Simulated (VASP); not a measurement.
**RbAu5: cell size against the level of theory**

Which functional gives the lattice of RbAu5 as experiment finds it, and is a dearer one worth its cost? The levels: PBEsol, LDA, PBE, r2SCAN and PBEsol + D3(BJ). The start is a cell from a database of measured crystal structures.

Method: PBEsol; plane waves and PAW (Rb_sv, Au), in the first sound run; inputs show where later runs differ, in VASP 6.6.1.

Report form: the programs' logs are mostly left out.

## (1) The structure

Before any relaxation, the start is as follows. Symmetry: P6/mmm, No. 191, hexagonal system. The conventional cell has a = 5.762 Å, b = 5.762 Å, c = 4.442 Å, α = 90.00°, β = 90.00°, γ = 120.00°. Nearest to Rb lie 18 Au at 3.33 to 3.64 Å. Nearest to Au lie 9 Au at 2.77 to 3.33 Å and 3 Rb at 3.33 Å. Nearest to Au lie 8 Au at 2.77 to 2.88 Å and 4 Rb at 3.64 Å. Farther neighbours are not listed.

Structure file:

```
Rb Au
1.0
     5.76200    0.00000    0.00000
    -2.88100    4.99004    0.00000
     0.00000    0.00000    4.44200
Rb Au
1 5
Direct
  0.00000 0.00000 0.00000
  0.33333 0.66667 0.00000
  0.66667 0.33333 0.00000
  0.50000 0.00000 0.50000
  0.50000 0.50000 0.50000
  0.00000 0.50000 0.50000
```

## (2) Relaxation with PBEsol

The start need not lie at this functional's minimum. ISIF = 3 frees volume, shape and positions, and EDIFFG sets the threshold on forces and stress at which the search stops. PBEsol restores the gradient expansion of exchange and is tuned for the cells of solids.

INCAR

```
SYSTEM = RbAu5
PREC = Accurate
ENCUT = 520
EDIFF = 1E-06
NELM = 100
ISMEAR = -1
SIGMA = 0.05
LREAL = .FALSE.
ALGO = Normal
GGA = PS
NBANDS = 39
LASPH = .TRUE.
LORBIT = 11
LWAVE = .FALSE.
LCHARG = .FALSE.
KPAR = 2
IBRION = 2
NSW = 60
ISIF = 3
EDIFFG = -0.01
```

POSCAR

```
RbAu5
1.0
    5.7620000000      0.0000000000      0.0000000000
   -2.8810000000      4.9900383766      0.0000000000
    0.0000000000      0.0000000000      4.4420000000
Rb Au
1 5
Direct
    0.0000000000      0.0000000000      0.0000000000
    0.3333333333      0.6666666667      0.0000000000
    0.6666666667      0.3333333333      0.0000000000
    0.5000000000      0.0000000000      0.5000000000
    0.5000000000      0.5000000000      0.5000000000
    0.0000000000      0.5000000000      0.5000000000
```

KPOINTS

```
Automatic mesh
0
Gamma
5 5 5
0 0 0
```

The projector-augmented-wave data sets are Rb_sv and Au (PBE family, release 64).

Started as:

```bash
$ mpirun -np 2 vasp_std
```

Wall time 64 s (2 MPI ranks of Intel Xeon 6975P-C (Granite Rapids), shared host); peak memory 0.62 GiB; 2.1 min of CPU time.

The k-mesh is coarse for a metal. The PAW data sets were made with PBE, which is usual practice but a small mismatch for other functionals. The run keeps the 24 symmetry operations of its start, so it cannot find a distortion of lower symmetry.

The steps of the relaxation:

```
step  energy less that of the first step (eV)  largest force (eV/Å)  pressure (GPa)  volume (Å³)
   1                                   0.0000                0.0000           -0.21       127.72
   2                                  -0.0010                0.0000            0.11       127.21
   3                                  -0.0011                0.0000            0.23       127.03
   4                                  -0.0016                0.0000            0.12       127.07
   5                                  -0.0018                0.0000           -0.02       127.12
```

```csv
"conventional cell, symmetrised",before,after,change
a (Å),5.762,5.730,-0.6 %
b (Å),5.762,5.730,-0.6 %
c (Å),4.442,4.470,+0.6 %
volume (Å³/atom),21.29,21.19,-0.5 %
```

Final coordinates:

```
Rb Au
1.0
     5.73022    0.00000    0.00000
    -2.86511    4.96251    0.00000
     0.00000    0.00000    4.47031
Rb Au
1 5
Direct
  0.00000 0.00000 0.00000
  0.33333 0.66667 0.00000
  0.66667 0.33333 0.00000
  0.50000 0.00000 0.50000
  0.50000 0.50000 0.50000
  0.00000 0.50000 0.50000
```

Numbers from this step:

```
electrons                       : 64
bands                           : 39
irreducible k-points            : 15
symmetry operations             : 24
free energy (TOTEN)             : -21.53 eV
energy at zero smearing         : -21.52 eV
Fermi energy                    : 6.524 eV
pressure                        : -0.01756 GPa
metallic                        : yes
SCF cycles over all ionic steps : 35
```

It ends with forces that vanish by symmetry and a pressure of -0.02 GPa. The volume lies -0.5 % from that of the database's start, which holds the thermal and zero-point expansion of its experiment. The conventional cell has a = 5.730 and c = 4.470 Å.

## (3) Relaxation with LDA

This step: LDA; plane waves and PAW (Rb_sv, Au) (VASP 6.6.1).

LDA, the lowest rung, knows the local density alone.

INCAR, as its differences from that of step 2:

```diff
@@ -9,3 +9,3 @@
 ALGO = Normal
-GGA = PS
+GGA = CA
 NBANDS = 39
```

POSCAR is that of step 2.

KPOINTS is that of step 2.

Started as:

```bash
$ mpirun -np 2 vasp_std
```

Elapsed: 1.8 min, on 2 MPI ranks; peak memory 0.52 GiB.

The PAW data sets were made with PBE, though LDA sets exist; this is a small mismatch.

Relaxation path:

```
step  energy less that of the first step (eV)  largest force (eV/Å)  pressure (GPa)  volume (Å³)
   1                                   0.0000                0.0000           -2.99       127.72
   2                                   0.0057                0.0000            3.68       120.52
   3                                  -0.0346                0.0000           -0.05       124.15
   4                                  -0.0346                0.0000            0.03       124.08
   5                                  -0.0378                0.0000            0.07       123.87
   6                                  -0.0397                0.0000            0.12       123.58
   7                                  -0.0397                0.0000            0.12       123.55
   8                                  -0.0397                0.0000            0.12       123.54
   9                                  -0.0397                0.0000           -0.18       123.85
  10                                  -0.0398                0.0000            0.00       123.67
```

```csv
"conventional cell, symmetrised",before,after,change
a (Å),5.762,5.669,-1.6 %
b (Å),5.762,5.669,-1.6 %
c (Å),4.442,4.444,+0.0 %
volume (Å³/atom),21.29,20.61,-3.2 %
```

Final coordinates:

```xyz
6
Lattice="5.6687 0.0000 0.0000 -2.8343 4.9092 0.0000 0.0000 0.0000 4.4439" Properties=species:S:1:pos:R:3 pbc="T T T"
Rb    0.0000    0.0000    0.0000
Au    0.0000    3.2728    0.0000
Au    2.8343    1.6364    0.0000
Au    2.8343    0.0000    2.2219
Au    1.4172    2.4546    2.2219
Au   -1.4172    2.4546    2.2219
```

Numbers from this step:

- free energy (TOTEN): -24.49 eV
- energy at zero smearing: -24.48 eV
- Fermi energy: 6.718 eV
- pressure: -4.64e-4 GPa
- SCF cycles over all ionic steps: 67

It ends at 20.61 Å³/atom, -3.2 % from the start, with 0.00 GPa left. The conventional cell has a = 5.669 and c = 4.444 Å.

## (4) Relaxation with PBE

This step: PBE; plane waves and PAW (Rb_sv, Au) (VASP 6.6.1).

PBE, the usual starting point, adds the gradient of the density.

INCAR, as its differences from that of step 3:

```diff
@@ -9,3 +9,3 @@
 ALGO = Normal
-GGA = CA
+GGA = PE
 NBANDS = 39
```

POSCAR is that of step 3.

KPOINTS is that of step 3.

Started as:

```bash
$ mpirun -np 2 vasp_std
```

Run time: 2.2 min. Hardware: 2 MPI ranks; peak memory 0.64 GiB.

Relaxation path:

| step | energy less that of the first step (eV) | largest force (eV/Å) | pressure (GPa) | volume (Å³) |
| --- | --- | --- | --- | --- |
| 1 | 0.0000 | 0.0000 | 5.75 | 127.72 |
| 2 | -0.0537 | 0.0000 | -3.43 | 142.37 |
| 3 | -0.1338 | 0.0000 | 0.02 | 135.57 |
| 4 | -0.1338 | 0.0000 | 0.11 | 135.41 |
| 5 | -0.1347 | 0.0000 | 0.10 | 135.53 |
| 6 | -0.1358 | 0.0000 | 0.09 | 135.77 |
| 7 | -0.1349 | 0.0000 | 0.09 | 136.24 |
| 8 | -0.1359 | 0.0000 | 0.08 | 135.90 |
| 9 | -0.1359 | 0.0000 | -0.11 | 136.25 |
| 10 | -0.1360 | 0.0000 | 0.00 | 136.05 |

```
conventional cell, symmetrised  before  after  change
                         a (Å)   5.762  5.900  +2.4 %
                         b (Å)   5.762  5.900  +2.4 %
                         c (Å)   4.442  4.513  +1.6 %
              volume (Å³/atom)   21.29  22.67  +6.5 %
```

Final coordinates:

```xyz
6
Lattice="5.8998 0.0000 0.0000 -2.9499 5.1094 0.0000 0.0000 0.0000 4.5132" Properties=species:S:1:pos:R:3 pbc="T T T"
Rb    0.0000    0.0000    0.0000
Au    0.0000    3.4062    0.0000
Au    2.9499    1.7031    0.0000
Au    2.9499    0.0000    2.2566
Au    1.4749    2.5547    2.2566
Au   -1.4749    2.5547    2.2566
```

It ends at 22.67 Å³/atom, +6.5 % from the start, with 0.00 GPa left. The conventional cell has a = 5.900 and c = 4.513 Å.

## (5) Relaxation with r2SCAN

This step: r2SCAN; plane waves and PAW (Rb_sv, Au) (VASP 6.6.1).

r2SCAN adds the kinetic-energy density, costs more than a GGA and is run with LASPH.

INCAR, as its differences from that of step 4:

```diff
@@ -9,5 +9,5 @@
 ALGO = Normal
-GGA = PE
+METAGGA = R2SCAN
+LASPH = .TRUE.
 NBANDS = 39
-LASPH = .TRUE.
 LORBIT = 11
```

POSCAR is that of step 4.

KPOINTS is that of step 4.

Started as:

```bash
$ mpirun -np 2 vasp_std
```

It took 4.3 min on 2 MPI ranks; peak memory 0.65 GiB; 8.6 min of CPU time.

Step by step:

```
step  energy less that of the first step (eV)  largest force (eV/Å)  pressure (GPa)  volume (Å³)
   1                                   0.0000                0.0000            3.25       127.72
   2                                  -0.0053                0.0000           -2.59       135.88
   3                                  -0.0405                0.0000            0.02       131.81
   4                                  -0.0408                0.0000            0.02       131.88
   5                                  -0.0412                0.0000            0.00       132.08
```

```
conventional cell, symmetrised  before  after  change
                         a (Å)   5.762  5.837  +1.3 %
                         b (Å)   5.762  5.837  +1.3 %
                         c (Å)   4.442  4.477  +0.8 %
              volume (Å³/atom)   21.29  22.01  +3.4 %
```

Final coordinates:

```xyz
6
Lattice="5.8367 0.0000 0.0000 -2.9184 5.0548 0.0000 0.0000 0.0000 4.4768" Properties=species:S:1:pos:R:3 pbc="T T T"
Rb    0.0000    0.0000    0.0000
Au    0.0000    3.3698    0.0000
Au    2.9184    1.6849    0.0000
Au    2.9184    0.0000    2.2384
Au    1.4592    2.5274    2.2384
Au   -1.4592    2.5274    2.2384
```

It ends at 22.01 Å³/atom, +3.4 % from the start, with 0.00 GPa left. The conventional cell has a = 5.837 and c = 4.477 Å.

## (6) Relaxation with PBEsol + D3(BJ)

This step: PBEsol with D3(BJ); plane waves and PAW (Rb_sv, Au) (VASP 6.6.1).

A dispersion term adds the long-range attraction that semilocal functionals lack. D3 with Becke-Johnson damping keeps a finite attraction at short range.

INCAR, as its differences from that of step 5:

```diff
@@ -9,5 +9,6 @@
 ALGO = Normal
-METAGGA = R2SCAN
+GGA = PS
+IVDW = 12
+NBANDS = 39
 LASPH = .TRUE.
-NBANDS = 39
 LORBIT = 11
```

POSCAR is that of step 5.

KPOINTS is that of step 5.

Started as:

```bash
$ mpirun -np 2 vasp_std
```

The job ended after 2 min (2 MPI ranks; peak memory 0.65 GiB; 4 min of CPU time).

Dispersion corrections of this kind ignore metallic screening and tend to overbind metals.

It ends at 20.33 Å³/atom, -4.5 % from the start, with 0.00 GPa left. The conventional cell has a = 5.625 and c = 4.453 Å. Against plain PBEsol, the dispersion term moves a by -1.8 % and c by -0.4 %.

## (7) The cells as a table

This step: relaxed cells at several levels; plane waves and PAW (VASP 6.6.1).

No new run; the numbers come from the runs before.

Lengths are those of the conventional cell; cost is the wall time of each run, as given at its step, times its ranks, without the set-up around it. Results by level, by row:

| level | volume (Å³/atom) | change from the start (%) | a (Å) | c (Å) | cost (core minutes) |
| --- | --- | --- | --- | --- | --- |
| PBEsol | 21.19 | -0.5 | 5.73 | 4.47 | 2.13 |
| LDA | 20.61 | -3.2 | 5.669 | 4.444 | 3.5 |
| PBE | 22.67 | 6.5 | 5.9 | 4.513 | 4.43 |
| r2SCAN | 22.01 | 3.4 | 5.837 | 4.477 | 8.67 |
| PBEsol + D3(BJ) | 20.33 | -4.5 | 5.625 | 4.453 | 4 |

## (8) Results

| Quantity | Value |
| --- | --- |
| volume, PBEsol | 21.19 Å³/atom |
| volume, LDA | 20.61 Å³/atom |
| volume, PBE | 22.67 Å³/atom |
| volume, r2SCAN | 22.01 Å³/atom |
| volume, PBEsol + D3(BJ) | 20.33 Å³/atom |

What this shows: For RbAu5 the levels give volumes between 20.33 Å³/atom (PBEsol + D3(BJ)) and 22.67 Å³/atom (PBE), a spread of 11.5 %, while the cost of the finished runs spans a factor of 4.1. Against the volume of the start, a cell from experiment, PBEsol comes nearest (-0.5 %) and PBE lies farthest (+6.5 %); thermal expansion is in that cell alone. Within 2 % of it: PBEsol. The costs hold the number of ionic steps as well as the price of the functional. Against the listed lengths the levels give a from -2.4 % to +2.4 % and c from under 0.05 % to +1.6 %. Adding D3(BJ) to PBEsol changes the volume by -4.0 % (a by -1.8 % and c by -0.4 %). Pairwise corrections of the D and TS kind ignore the screening in a metal, so they may overbind here. Within 0.02 Å all end in space group P6/mmm; the runs can't lower the symmetry of the start. The k-sampling is coarse for a metal, so the Fermi level, pressures and the shape of the cell carry errors. Spin-orbit coupling is left out. Each is a single relaxation on the plane waves of the start cell, so larger changes of volume carry a basis-set error that was not tested here. Zero-point and thermal expansion are not included.

[Lines on the potential files, build, host, timing and source positions are cut from VASP's logs without a mark.]

[Logs are printed without paths, hosts, clocks, repeated set-up lines and the standing remarks that a program may print on its own settings, such as how far it seeks lower states.]

[Hosts, paths, dates, database ids (printed as entryN), source tags and the programs' standing remarks are cut or masked in the printed files.]

[A measured line is paired with the nearest computed mode of its activity, which favours agreement.]

[In band tables of VASP the shares of atoms and orbitals are scaled to a sum of 1 inside the atoms' spheres.]
